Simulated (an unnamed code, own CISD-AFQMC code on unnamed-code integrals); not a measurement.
CHNSi, SMILES `N#C[SiH]` (excited triplet) (charge 0, multiplicity 3). This triplet is an excited state, 1.09 eV above the relaxed singlet at the level B3LYP/cc-pVTZ // PBE0-D3(BJ)/def2-TZVP (unnamed code).

Cartesian coordinates (Å):
SMILES: [SiH]C#N
```xyz
4

N      1.9529    -0.2361     0.0224
C      0.8401     0.0150    -0.1844
Si    -0.8546     0.4882    -0.5784
H     -1.9384    -0.2671     0.0935
```
Charge 0, spin multiplicity 3.

Frozen-core correlation energies in cc-pVDZ at a geometry from PBE0-D3(BJ)/def2-TZVP, on an HF energy of -381.76233 Ha (<S^2> = 2.16). Wave-function levels are from the unnamed code, the walk from an own CISD-AFQMC code on the unnamed code integrals (time step 0.005/Ha, trial state from CCSD amplitudes, largest double 0.08).

```json
[
 {"level": "MP2", "correlation energy (mHa)": "-321.7"},
 {"level": "CCSD", "correlation energy (mHa)": "-353.7"},
 {"level": "CCSD(T)", "correlation energy (mHa)": "-368.5"},
 {"level": "CCSDT(Q)", "correlation energy (mHa)": "-371.3"}
]
```

Problem. What correlation energy does phaseless AFQMC give, and where does it lie among these levels?

Solution. -370.1 ± 0.4 mHa (one standard error). AFQMC minus each level: MP2 -48.4 mHa, CCSD -16.4 mHa, CCSD(T) -1.6 mHa, CCSDT(Q) +1.2 mHa. The trial state is poor here (a large double or spin contamination), so the constraint can bias the walk beyond its error bar.
